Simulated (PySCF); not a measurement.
Gas-phase reaction: 4 HSiNH2 + 5 H2 ⇌ 4 NH3 + i-Si4H10

Computed with PySCF and rigid-rotor harmonic-oscillator thermochemistry at 1 bar. † marks an energy on the PBE0/def2-TZVP geometry and frequencies; other levels use their own. 6-31G* has spherical d functions here. All species are closed-shell singlets. B3LYP is the form with VWN-RPA correlation. HSiNH2: computed as isolated molecules; such fragments, hydroxides, amides, oligomers or adducts are transient or little studied in the gas.

```csv
level,"ΔH°(298 K), kJ"
B3LYP/def2-TZVP†,…
BLYP/def2-TZVP†,-366
HF/6-31G*,-490
HF/def2-TZVP†,-489
PBE/def2-SVP,…
PBE/def2-TZVP†,-482
PBE0/def2-SVP†,…
PBE0/def2-TZVP,-538
ωB97M-V/def2-TZVP†,-442
ωB97X-V/def2-TZVP†,…
```

What belongs in the gaps?


- B3LYP/def2-TZVP†, ΔH°(298 K), kJ: -430
- PBE/def2-SVP, ΔH°(298 K), kJ: -486
- PBE0/def2-SVP†, ΔH°(298 K), kJ: -547
- ωB97X-V/def2-TZVP†, ΔH°(298 K), kJ: -526
